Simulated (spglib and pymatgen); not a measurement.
Simulated powder pattern, Fe Kα, λ = 1.93735 Å (kinematic, ideal powder, no thermal factors, no anomalous dispersion; the 14 strongest lines at most, above 1 %, up to 2θ = 90°):

| 2θ (°) | I/Imax (%) |
|---|---|
| 39.85 | 48 |
| 42.29 | 42 |
| 45.22 | 57 |
| 46.34 | 43 |
| 47.34 | 28 |
| 48.96 | 100 |
| 49.03 | 70 |
| 52.86 | 48 |
| 54.91 | 58 |
| 57.69 | 27 |
| 57.83 | 78 |
| 57.86 | 28 |
| 58.80 | 61 |
| 87.81 | 24 |

Problem. To which candidate does the pattern belong?
A. CeCuSn, P6₃mc (No. 186), a = b = 4.5827 Å, c = 7.6872 Å, α = β = 90.00°, γ = 120.00°
B. CeCu5Ag, Pnma (No. 62), a = 8.2389 Å, b = 5.0474 Å, c = 10.3665 Å, α = β = γ = 90.00°
C. CeCu5Au, Pnma (No. 62), a = 8.1876 Å, b = 5.0395 Å, c = 10.3256 Å, α = β = γ = 90.00°
D. Ce3Cu3Sb4, I-43d (No. 220), a = b = c = 9.7269 Å, α = β = γ = 90.00°

Solution. C, CeCu5Au, Pnma (No. 62), a = 8.1876 Å, b = 5.0395 Å, c = 10.3256 Å, α = β = γ = 90.00°

Other candidates: CeCuSn, DFT-relaxed, Materials Project mp-22683; CeCu5Ag, DFT-relaxed, Materials Project mp-1194241; Ce3Cu3Sb4, DFT-relaxed, Materials Project mp-1189165.

Structure: Materials Project mp-12562, relaxed with DFT. Analysis: spglib and pymatgen, 0.01 Å.
